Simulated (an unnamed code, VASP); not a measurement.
# Cross-check of GaB3As4 between VASP and the unnamed code

One calculation is typed for both programs; each brings its own data sets. How far apart do they land? The cell is generated by rule, not measured, and may not be a known phase. The cell is taken from a series of runs on this material, whose earlier steps may have relaxed, scaled, displaced or heated it; both programs get it as it stands.

Method: plane waves, with VASP 6.6.1 beside it; LDA, in the unnamed code.

The structure was built from a prototype and need not be the compound's stable phase.

## Step 1: Set-up

It takes space group P-43m (No. 215, cubic). The conventional cell has a = 4.962 Å, b = 4.962 Å, c = 4.962 Å, α = 90.00°, β = 90.00°, γ = 90.00°. Nearest to B lie 4 As at 2.11 Å. Ga has 4 As at 2.29 Å nearest. As has 3 B at 2.11 Å and 1 Ga at 2.29 Å nearest. Farther neighbours are not listed.

Coordinates:

```cif
data_structure
_symmetry_space_group_name_H-M 'P-43m'
_symmetry_Int_Tables_number 215
_cell_length_a 4.9618
_cell_length_b 4.9618
_cell_length_c 4.9618
_cell_angle_alpha 90.000
_cell_angle_beta 90.000
_cell_angle_gamma 90.000
_cell_volume 122.16
loop_
_atom_site_label
_atom_site_type_symbol
_atom_site_symmetry_multiplicity
_atom_site_Wyckoff_symbol
_atom_site_fract_x
_atom_site_fract_y
_atom_site_fract_z
_atom_site_occupancy
B1 B 3 d 0.50000 0.00000 0.00000 1
Ga1 Ga 1 b 0.50000 0.50000 0.50000 1
As1 As 4 e 0.76639 0.23361 0.23361 1
```

## Step 2: VASP: zone-centre phonons, LDA

Second derivatives magnify differences that forces hide, and they need a tight electronic threshold.

Lines of VASP's logs that name or quote its potential files are left out.

Contents of INCAR:

```
SYSTEM = GaB3As4
PREC = Accurate
ENCUT = 500
EDIFF = 1E-08
NELM = 120
ISMEAR = 0
SIGMA = 0.01
LREAL = .FALSE.
ALGO = Normal
GGA = CA
NBANDS = 29
LORBIT = 11
LWAVE = .FALSE.
LCHARG = .FALSE.
ISIF = 2
IBRION = 8
LEPSILON = .TRUE.
LASPH = .TRUE.
GGA_COMPAT = .FALSE.
EFERMI = MIDGAP
KPAR = 2
```

Contents of POSCAR:

```
GaB3As4
1.0
    4.9618226287      0.0000000000      0.0000000000
    0.0000000000      4.9618226287      0.0000000000
    0.0000000000      0.0000000000      4.9618226287
B Ga As
3 1 4
Direct
    0.0000000000      0.0000000000      0.0000000000
    0.5000000000      0.5000000000      0.0000000000
    0.5000000000      0.0000000000      0.5000000000
    0.0000000000      0.5000000000      0.5000000000
    0.2663921497      0.2336078503      0.2336078503
    0.7336078503      0.7663921497      0.2336078503
    0.7336078503      0.2336078503      0.7663921497
    0.2663921497      0.7663921497      0.7663921497
```

Contents of KPOINTS:

```
Automatic mesh
0
Gamma
6 6 6
0 0 0
```

Potentials, in the order of the species: B, Ga_d and As (LDA family, release 64).

Command:

```console
mpirun -np 2 vasp_std
```

Numbers of over 12 decimals in the logs are rounded to 6 here.

Log:

```text
[banner, memory and clock lines left out]
running    2 mpi-ranks, on    1 nodes
 distrk:  each k-point on    1 cores,    2 groups
 distr:  one band on    1 cores,    1 groups

 POSCAR found type information on POSCAR B GaAs
 POSCAR found :  3 types and       8 ions
 LDA part: xc-table for (Slater(with rela. corr.)+CA(PZ))
 , standard interpolation
 POSCAR, INCAR and KPOINTS ok, starting setup
 FFT: planning ... GRIDC
 FFT: planning ... GRID_SOFT
 FFT: planning ... GRID
 WAVECAR not read
 entering main loop
       N       E                     dE             d eps       ncg     rms          rms(c)
DAV:   1     0.277806440745E+03    0.27781E+03   -0.17970E+04  1193   0.156E+03
DAV:   2    -0.104913285347E+02   -0.28830E+03   -0.27363E+03  1292   0.385E+02
DAV:   3    -0.473115385271E+02   -0.36820E+02   -0.35378E+02  1382   0.112E+02
DAV:   4    -0.488437634129E+02   -0.15322E+01   -0.15216E+01  1519   0.225E+01
DAV:   5    -0.488716224697E+02   -0.27859E-01   -0.27794E-01  1489   0.281E+00    0.865E+00
DAV:   6    -0.473165569246E+02    0.15551E+01   -0.29810E+00  1428   0.117E+01    0.422E+00
DAV:   7    -0.470746811002E+02    0.24188E+00   -0.68476E-01  1496   0.365E+00    0.174E+00
DAV:   8    -0.470369901151E+02    0.37691E-01   -0.81055E-02  1390   0.154E+00    0.214E-01
DAV:   9    -0.470370659824E+02   -0.75867E-04   -0.60295E-03  1467   0.552E-01    0.907E-02
DAV:  10    -0.470370919403E+02   -0.25958E-04   -0.81510E-04  1571   0.181E-01    0.299E-02
DAV:  11    -0.470370816822E+02    0.10258E-04   -0.75477E-05  1459   0.501E-02    0.149E-02
DAV:  12    -0.470370834436E+02   -0.17615E-05   -0.66780E-06  1520   0.150E-02    0.326E-03
DAV:  13    -0.470370835919E+02   -0.14823E-06   -0.61823E-07  1510   0.439E-03    0.662E-04
DAV:  14    -0.470370835960E+02   -0.40986E-08   -0.48205E-08  1435   0.152E-03
   1 F= -.47037084E+02 E0= -.47037084E+02  d E =0.000000E+00
 Linear response reoptimize wavefunctions to high precision
DAV:   1    -0.470370835946E+02    0.13856E-08   -0.49529E-09  1035   0.787E-04
DAV:   2    -0.470370835948E+02   -0.17781E-09   -0.10007E-09   845   0.203E-04
DAV:   3    -0.470370835947E+02    0.96861E-10   -0.17864E-10   865   0.923E-05
 Linear response G [H, r] |phi>, progress :
  Direction:   1
       N       E                     dE             d eps       ncg     rms
RMM:   1    -0.126494254166E+03   -0.12649E+03    0.71781E+02  1828   0.247E+02
RMM:   2    -0.156018998269E+03   -0.29525E+02   -0.44275E+02  2271   0.525E+01
RMM:   3    -0.140810435340E+03    0.15209E+02   -0.27570E+01  2449   0.159E+01
RMM:   4    -0.141506936709E+03   -0.69650E+00   -0.27893E+00  2555   0.456E+00
RMM:   5    -0.141551480014E+03   -0.44543E-01   -0.76875E-01  2554   0.134E+00
RMM:   6    -0.141500825352E+03    0.50655E-01    0.10767E-01  2586   0.454E-01
RMM:   7    -0.141522798346E+03   -0.21973E-01   -0.71923E-02  2632   0.153E-01
RMM:   8    -0.141516011153E+03    0.67872E-02    0.21398E-03  2700   0.574E-02
RMM:   9    -0.141516371449E+03   -0.36030E-03   -0.54571E-04  2761   0.241E-02
RMM:  10    -0.141515719919E+03    0.65153E-03    0.63499E-03  2786   0.132E-02
RMM:  11    -0.141515860610E+03   -0.14069E-03    0.44773E-03  2797   0.909E-03
RMM:  12    -0.141515720262E+03    0.14035E-03    0.66460E-03  2751   0.781E-03
RMM:  13    -0.141515873385E+03   -0.15312E-03    0.31918E-03  2716   0.735E-03
RMM:  14    -0.141515837554E+03    0.35831E-04    0.38930E-03  2696   0.711E-03
RMM:  15    -0.141515578202E+03    0.25935E-03   -0.67054E-04  2690   0.709E-03
RMM:  16    -0.141515642849E+03   -0.64647E-04    0.48796E-03  2701   0.703E-03
 Linear response G [H, r] |phi>, progress :
  Direction:   2
       N       E                     dE             d eps       ncg     rms
RMM:   1    -0.126943989404E+03   -0.12694E+03    0.74803E+02  1827   0.253E+02
RMM:   2    -0.156760209750E+03   -0.29816E+02   -0.24834E+02  2284   0.524E+01
RMM:   3    -0.158862509768E+03   -0.21023E+01   -0.21770E+01  2504   0.157E+01
RMM:   4    -0.160332986297E+03   -0.14705E+01   -0.29934E+00  2542   0.437E+00
RMM:   5    -0.160256053434E+03    0.76933E-01    0.19724E-01  2570   0.133E+00
RMM:   6    -0.160275525869E+03   -0.19472E-01    0.38734E-01  2572   0.432E-01
RMM:   7    -0.160322253650E+03   -0.46728E-01   -0.41527E-02  2644   0.146E-01
RMM:   8    -0.160312817388E+03    0.94363E-02    0.57534E-02  2701   0.542E-02
RMM:   9    -0.160317073994E+03   -0.42566E-02    0.15508E-02  2782   0.228E-02
RMM:  10    -0.160320474205E+03   -0.34002E-02   -0.18370E-02  2808   0.125E-02
RMM:  11    -0.160320557394E+03   -0.83189E-04   -0.19232E-02  2782   0.918E-03
RMM:  12    -0.160321511446E+03   -0.95405E-03   -0.28662E-02  2726   0.801E-03
RMM:  13    -0.160321308354E+03    0.20309E-03   -0.26850E-02  2694   0.769E-03
RMM:  14    -0.160321421786E+03   -0.11343E-03   -0.25174E-02  2678   0.749E-03
RMM:  15    -0.160321552947E+03   -0.13116E-03   -0.30086E-02  2674   0.751E-03
 Linear response G [H, r] |phi>, progress :
  Direction:   3
[...]
RMM:   1    -0.142750632416E+01   -0.14275E+01    0.47237E+00  4337   0.984E+00
RMM:   2    -0.356791771916E+01   -0.21404E+01   -0.12744E+00  6066   0.250E+00    0.274E+00
RMM:   3    -0.352072775422E+01    0.47190E-01   -0.25365E-01  6081   0.140E+00    0.159E+00
[...]
RMM:   3    -0.420686357626E-01   -0.20748E-04   -0.47867E-04  6325   0.912E-02    0.567E-02
RMM:   4    -0.422885085924E-01   -0.21987E-03   -0.22306E-04  6014   0.545E-02    0.941E-03
RMM:   5    -0.422831705226E-01    0.53381E-05   -0.19319E-05  6431   0.169E-02    0.252E-03
RMM:   6    -0.422772790215E-01    0.58915E-05   -0.27544E-06  6394   0.401E-03    0.163E-03
RMM:   7    -0.422704293821E-01    0.68496E-05   -0.34710E-07  6296   0.148E-03    0.221E-04
RMM:   8    -0.422731418946E-01   -0.27125E-05   -0.93073E-09  6329   0.662E-04    0.143E-04
RMM:   9    -0.422722381499E-01    0.90374E-06   -0.81689E-08  6349   0.258E-04    0.193E-05
RMM:  10    -0.422723507731E-01   -0.11262E-06   -0.60494E-08  6714   0.104E-04    0.131E-05
RMM:  11    -0.422723002572E-01    0.50516E-07   -0.65867E-08  6609   0.665E-05    0.202E-06
RMM:  12    -0.422723159175E-01   -0.15660E-07   -0.15437E-07  6891   0.516E-05    0.133E-06
RMM:  13    -0.422723075546E-01    0.83629E-08   -0.44876E-08  6771   0.467E-05    0.332E-07
 first order change of Fermi-energy   0.18282E-01
 force on displaced ion       1 direction 1 : -13.707   0.000  -0.000
 Born effective charge ion    1 direction 1 :   0.347   0.000   0.000
 Linear response progress:
  Degree of freedom:   2/  4
       N       E                     dE             d eps       ncg     rms          rms(c)
RMM:   1    -0.461308989169E-01   -0.46131E-01    0.12407E-02 11592   0.817E-01
RMM:   2    -0.419290315307E-01    0.42019E-02   -0.30599E-03  8827   0.236E-01    0.103E-01
RMM:   3    -0.419784075141E-01   -0.49376E-04   -0.42613E-04  9931   0.854E-02    0.530E-02
RMM:   4    -0.421896243510E-01   -0.21122E-03   -0.17278E-04  9156   0.460E-02    0.905E-03
RMM:   5    -0.421856926266E-01    0.39317E-05   -0.12285E-05 10214   0.149E-02    0.227E-03
RMM:   6    -0.421747757496E-01    0.10917E-04   -0.71943E-07  9755   0.357E-03    0.110E-03
RMM:   7    -0.421726124992E-01    0.21633E-05    0.72449E-08 10111   0.114E-03    0.151E-04
RMM:   8    -0.421723535446E-01    0.25895E-06    0.63704E-09 10062   0.341E-04    0.410E-05
RMM:   9    -0.421724364137E-01   -0.82869E-07    0.11213E-07 10590   0.139E-04    0.134E-05
RMM:  10    -0.421725316381E-01   -0.95224E-07    0.14886E-07 10109   0.743E-05    0.581E-06
RMM:  11    -0.421725018223E-01    0.29816E-07    0.93078E-08 10598   0.551E-05    0.210E-06
RMM:  12    -0.421725104965E-01   -0.86742E-08    0.36714E-08 10734   0.468E-05    0.678E-07
 first order change of Fermi-energy  -0.22665E-03
 force on displaced ion       1 direction 2 :   0.000 -13.443   0.000
 Born effective charge ion    1 direction 2 :   0.000  -0.083   0.000
 Linear response progress:
  Degree of freedom:   3/  4
       N       E                     dE             d eps       ncg     rms          rms(c)
RMM:   1    -0.173956777589E+00   -0.17396E+00    0.20247E-01  4005   0.805E+00
RMM:   2    -0.170777967895E+00    0.31788E-02   -0.42174E-02  5619   0.122E+00    0.658E-02
RMM:   3    -0.170770262275E+00    0.77056E-05   -0.70699E-03  6146   0.362E-01    0.456E-02
RMM:   4    -0.170790679961E+00   -0.20418E-04   -0.84918E-04  6349   0.118E-01    0.260E-02
RMM:   5    -0.170862814533E+00   -0.72135E-04   -0.19001E-04  6253   0.447E-02    0.317E-03
RMM:   6    -0.170851073798E+00    0.11741E-04    0.96294E-06  6187   0.156E-02    0.155E-03
RMM:   7    -0.170855704893E+00   -0.46311E-05   -0.21924E-05  6483   0.715E-03    0.465E-04
RMM:   8    -0.170856574188E+00   -0.86930E-06   -0.85806E-06  6224   0.319E-03    0.143E-04
RMM:   9    -0.170856293313E+00    0.28088E-06   -0.21054E-06  6618   0.153E-03    0.735E-05
RMM:  10    -0.170855507702E+00    0.78561E-06   -0.39618E-07  6460   0.805E-04    0.474E-05
RMM:  11    -0.170855748972E+00   -0.24127E-06   -0.13562E-06  6473   0.434E-04    0.144E-05
RMM:  12    -0.170855490916E+00    0.25806E-06    0.58191E-07  6721   0.238E-04    0.941E-06
RMM:  13    -0.170855515392E+00   -0.24475E-07   -0.79314E-08  6782   0.155E-04    0.294E-06
RMM:  14    -0.170855455850E+00    0.59542E-07    0.29608E-07  7016   0.109E-04    0.946E-07
RMM:  15    -0.170855468314E+00   -0.12464E-07    0.30399E-07  6942   0.876E-05    0.625E-07
RMM:  16    -0.170855456597E+00    0.11717E-07    0.39451E-07  6788   0.765E-05    0.781E-07
RMM:  17    -0.170855461722E+00   -0.51252E-08    0.38013E-07  6689   0.708E-05    0.100E-06
RMM:  18    -0.170855457648E+00    0.40744E-08    0.36814E-07  6710   0.675E-05    0.814E-07
RMM:  19    -0.170855450087E+00    0.75605E-08    0.46430E-07  7112   0.659E-05    0.345E-07
RMM:  20    -0.170855452916E+00   -0.28288E-08    0.36333E-07  7254   0.650E-05    0.499E-07
RMM:  21    -0.170855451153E+00    0.17629E-08    0.40017E-07  6894   0.643E-05    0.460E-07
RMM:  22    -0.170855460606E+00   -0.94532E-08    0.29092E-07  6762   0.640E-05    0.406E-07
RMM:  23    -0.170855450715E+00    0.98916E-08    0.40861E-07  6835   0.639E-05    0.456E-07
 first order change of Fermi-energy   0.13399E-01
 force on displaced ion       4 direction 1 : -16.976   0.000  -0.000
 Born effective charge ion    4 direction 1 :   1.106   0.000   0.000
 Linear response progress:
  Degree of freedom:   4/  4
       N       E                     dE             d eps       ncg     rms          rms(c)
RMM:   1    -0.519550736655E-01   -0.51955E-01    0.70664E-02  9964   0.119E+00
RMM:   2    -0.490675572864E-01    0.28875E-02   -0.44115E-03  7464   0.357E-01    0.943E-02
RMM:   3    -0.490618505512E-01    0.57067E-05   -0.64033E-04  8781   0.122E-01    0.516E-02
RMM:   4    -0.490649171592E-01   -0.30666E-05   -0.89365E-05  8463   0.461E-02    0.127E-02
RMM:   5    -0.490706651472E-01   -0.57480E-05   -0.12988E-05  8494   0.190E-02    0.248E-03
RMM:   6    -0.490717097866E-01   -0.10446E-05   -0.15964E-06  8578   0.626E-03    0.142E-03
RMM:   7    -0.490697765710E-01    0.19332E-05   -0.57995E-07  8439   0.229E-03    0.281E-04
RMM:   8    -0.490697126638E-01    0.63907E-07    0.34040E-07  8713   0.744E-04    0.127E-04
RMM:   9    -0.490696862977E-01    0.26366E-07    0.12354E-08  8684   0.273E-04    0.234E-05
RMM:  10    -0.490695686200E-01    0.11768E-06    0.16906E-07  8793   0.120E-04    0.886E-06
RMM:  11    -0.490695716361E-01   -0.30161E-08    0.85462E-08  8957   0.768E-05    0.304E-06
 first order change of Fermi-energy  -0.46250E+00
 force on displaced ion       5 direction 1 : -16.756   2.043   2.043
 Born effective charge ion    5 direction 1 :  -0.338  -0.023  -0.023
 Born effective charges drift removed
 Linear response finished
```

(Continued in part 2 of 3.)

[Lines on the potential files, build, host, timing and source positions are cut from VASP's logs without a mark.]

[Logs are printed without paths, hosts, clocks, repeated set-up lines and the standing remarks that a program may print on its own settings, such as how far it seeks lower states.]

[Hosts, paths, dates, database ids (printed as entryN), source tags and the programs' standing remarks are cut or masked in the printed files.]

[VASP runs that did not converge can be left out without a line of their own.]
